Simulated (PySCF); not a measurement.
Computed IR spectrum (relative IR intensity) of a molecule C2H6FNSi. The structure is a stationary point at ωB97X-D3(BJ)/def2-SVP. The values are those of a single conformer. Level of theory: ωB97X-D3(BJ)/def2-SVP (PySCF). Frequencies are harmonic and unscaled.

Lines under 2 % of the strongest are left out, and lines within 2 cm⁻¹ are merged.

| ν (cm⁻¹) | relative intensity |
|---|---|
| 289 | 13 |
| 329 | 9.1 |
| 413 | 68 |
| 420 | 7.8 |
| 525 | 12 |
| 681 | 4.0 |
| 747 | 15 |
| 831 | 22 |
| 894 | 46 |
| 906 | 56 |
| 951 | 100 |
| 1017 | 11 |
| 1031 | 11 |
| 1056 | 5.3 |
| 1428 | 8.4 |
| 1552 | 26 |
| 1709 | 6.1 |
| 2293 | 61 |
| 3151 | 4.6 |
| 3624 | 15 |
| 3722 | 16 |

Problem. Identify the compound among the candidates.
A. CN(C)[Si]F
B. C=C[SiH](N)F
C. C/C=N/[SiH2]F
D. F[SiH]1CNC1

Solution. B, C=C[SiH](N)F
